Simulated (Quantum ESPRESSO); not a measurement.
```xyz
6
Lattice="1.8979 1.0957 6.2966 -1.8979 1.0957 6.2966 0.0000 -2.1915 6.2966" Properties=species:S:1:pos:R:3 pbc="T T T"
Y      0.0000     0.0000    14.0082
Y      0.0000     0.0000     4.8817
O      0.0000     0.0000    11.6938
O      0.0000     0.0000     7.1961
F      0.0000     0.0000     2.4656
F      0.0000     0.0000    16.4243
```
The cell was made here from a computed Materials Project entry: O3 and its equivalents moved by 0.04 Å along (0.00, 0.00, -1.00), space group kept. The parent is YOF in R-3m; whether this form has been observed was not checked. Stability against distortions was not tested. The run has no spin polarisation.

A lattice sum over point charges, one formal value an element (Y +3, O -2, F -1), with no Sternheimer factor, costs far less than a self-consistent run. Taken along the main axis of each site's self-consistent tensor, it gives:

```tsv
site	V along that axis, point charges (a.u.)
Y (atoms 1, 2)	0.010
O (atoms 3, 4)	-0.026
F (atoms 5, 6)	0.018
```

**Question.** How do the values of a PBE PAW density (pw.x of a modified build of Quantum ESPRESSO, JTH datasets) with the all-electron reconstruction of Petrilli and co-workers compare?

**Answer.** 
```json
[
 {"site": "Y", "Vzz, PAW (a.u.)": "0.295", "PAW over point charges": "30"},
 {"site": "O", "Vzz, PAW (a.u.)": "-0.034", "PAW over point charges": "1.3"},
 {"site": "F", "Vzz, PAW (a.u.)": "0.138", "PAW over point charges": "7.9"}
]
```
  Cores are frozen. Against all-electron runs on small test molecules, this scheme's |Vzz| missed by −2 to +6 % on O, −6 to +4 % (−29 % in KF) on F. Y had no test against all-electron runs.
